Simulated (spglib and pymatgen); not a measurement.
**La₅Sn₃Cl structure problem**

Space group P6₃/mcm (No. 193); a = 9.645 Å, b = 9.645 Å, c = 6.984 Å, α = 90.00°, β = 90.00°, γ = 120.00°

```
atom  site  symmetry       x       y       z
----  ----  --------  ------  ------  ------
La      4d       3.2  0.3333  0.6667  0.0000
La      6g       m2m  0.2633  0.2633  0.7500
Sn      6g       m2m  0.3876  0.3876  0.2500
Cl      2b      -3.m  0.0000  0.0000  0.0000
```

Problem. Compute the powder pattern for neutron radiation (λ = 1.5401 Å).

Solution. Simulated powder pattern, neutron, λ = 1.5401 Å (kinematic, ideal powder, no thermal factors, coherent scattering alone; the 30 strongest lines at most, above 1 %, up to 2θ = 90°):

```json
[
 {"2θ (°)": "31.05", "d (Å)": "2.877", "I/Imax (%)": "53", "hkl": "(2 1 -3 1)"},
 {"2θ (°)": "31.60", "d (Å)": "2.828", "I/Imax (%)": "100", "hkl": "(1 1 -2 2)"},
 {"2θ (°)": "32.11", "d (Å)": "2.784", "I/Imax (%)": "65", "hkl": "(3 0 -3 0)"},
 {"2θ (°)": "41.00", "d (Å)": "2.199", "I/Imax (%)": "12", "hkl": "(3 1 -4 1)"},
 {"2θ (°)": "45.67", "d (Å)": "1.984", "I/Imax (%)": "39", "hkl": "(2 2 -4 2)"},
 {"2θ (°)": "48.54", "d (Å)": "1.874", "I/Imax (%)": "24", "hkl": "(2 1 -3 3)"},
 {"2θ (°)": "49.25", "d (Å)": "1.848", "I/Imax (%)": "16", "hkl": "(3 2 -5 1)"},
 {"2θ (°)": "49.98", "d (Å)": "1.823", "I/Imax (%)": "14", "hkl": "(4 1 -5 0)"},
 {"2θ (°)": "52.34", "d (Å)": "1.746", "I/Imax (%)": "17", "hkl": "(0004)"},
 {"2θ (°)": "56.92", "d (Å)": "1.616", "I/Imax (%)": "27", "hkl": "(4 1 -5 2)"},
 {"2θ (°)": "60.02", "d (Å)": "1.540", "I/Imax (%)": "12", "hkl": "(4 2 -6 1)"},
 {"2θ (°)": "62.73", "d (Å)": "1.479", "I/Imax (%)": "11", "hkl": "(3 2 -5 3)"},
 {"2θ (°)": "62.75", "d (Å)": "1.479", "I/Imax (%)": "41", "hkl": "(3 0 -3 4)"},
 {"2θ (°)": "63.34", "d (Å)": "1.467", "I/Imax (%)": "17", "hkl": "(5 1 -6 1)"},
 {"2θ (°)": "63.66", "d (Å)": "1.460", "I/Imax (%)": "10", "hkl": "(3 3 -6 2)"},
 {"2θ (°)": "64.74", "d (Å)": "1.438", "I/Imax (%)": "8.5", "hkl": "(4 2 -6 2)"},
 {"2θ (°)": "70.30", "d (Å)": "1.337", "I/Imax (%)": "8.1", "hkl": "(5 2 -7 0)"},
 {"2θ (°)": "72.23", "d (Å)": "1.306", "I/Imax (%)": "9.4", "hkl": "(4 2 -6 3)"},
 {"2θ (°)": "73.10", "d (Å)": "1.293", "I/Imax (%)": "13", "hkl": "(6 0 -6 2)"},
 {"2θ (°)": "74.15", "d (Å)": "1.277", "I/Imax (%)": "13", "hkl": "(2 1 -3 5)"},
 {"2θ (°)": "75.28", "d (Å)": "1.261", "I/Imax (%)": "14", "hkl": "(5 1 -6 3)"},
 {"2θ (°)": "75.29", "d (Å)": "1.261", "I/Imax (%)": "15", "hkl": "(4 1 -5 4)"},
 {"2θ (°)": "76.13", "d (Å)": "1.249", "I/Imax (%)": "19", "hkl": "(5 2 -7 2)"},
 {"2θ (°)": "79.40", "d (Å)": "1.206", "I/Imax (%)": "10.0", "hkl": "(4 4 -8 0)"},
 {"2θ (°)": "80.38", "d (Å)": "1.193", "I/Imax (%)": "7.7", "hkl": "(5 3 -8 0)+(7 0 -7 0)"},
 {"2θ (°)": "81.26", "d (Å)": "1.183", "I/Imax (%)": "8.1", "hkl": "(3 3 -6 4)"},
 {"2θ (°)": "85.78", "d (Å)": "1.131", "I/Imax (%)": "21", "hkl": "(1 1 -2 6)"},
 {"2θ (°)": "86.00", "d (Å)": "1.129", "I/Imax (%)": "11", "hkl": "(5 3 -8 2)+(7 0 -7 2)"},
 {"2θ (°)": "86.04", "d (Å)": "1.129", "I/Imax (%)": "7.3", "hkl": "(3 2 -5 5)"},
 {"2θ (°)": "88.22", "d (Å)": "1.106", "I/Imax (%)": "13", "hkl": "(7 1 -8 0)"}
]
```

The structure is the DFT-relaxed one (GGA, GGA+U or r2SCAN) of Materials Project entry mp-30210. Analysis: spglib and pymatgen, 0.01 Å.
